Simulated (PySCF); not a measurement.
Gas-phase reaction: 5 GeHF3 + Cl2 = GeH2Cl2 + 3 HF + 4 GeF3

Method: PySCF energies plus ideal-gas RRHO corrections (1 bar). † marks an energy on the PBE0/def2-TZVP geometry and frequencies; other levels use their own. CCSD(T) freezes the core. Open shells (unrestricted): GeF3 (multiplicity 2); the rest are closed-shell singlets. Ge: all electrons, no relativistic terms. GeHF3, GeF3: computed as isolated molecules; such fragments, hydroxides, amides, oligomers or adducts are transient or little studied in the gas. CCSD(T) isn't extrapolated to the basis-set limit.

PBE0/def2-TZVP gives ΔH°(298 K) = 429 kJ.

Task: What do CCSD(T)/def2-SVP†, HF/def2-TZVP†, LDA/def2-TZVP† give?

Result: CCSD(T)/def2-SVP†: 502 kJ; HF/def2-TZVP†: 390 kJ; LDA/def2-TZVP†: 492 kJ. For scale, ΔH°(298 K) is 429 kJ at this level, 460 kJ at ωB97M-V/def2-TZVP†, and runs from 361 to 513 kJ over the 20 levels computed († marks an energy on the PBE0/def2-TZVP geometry).
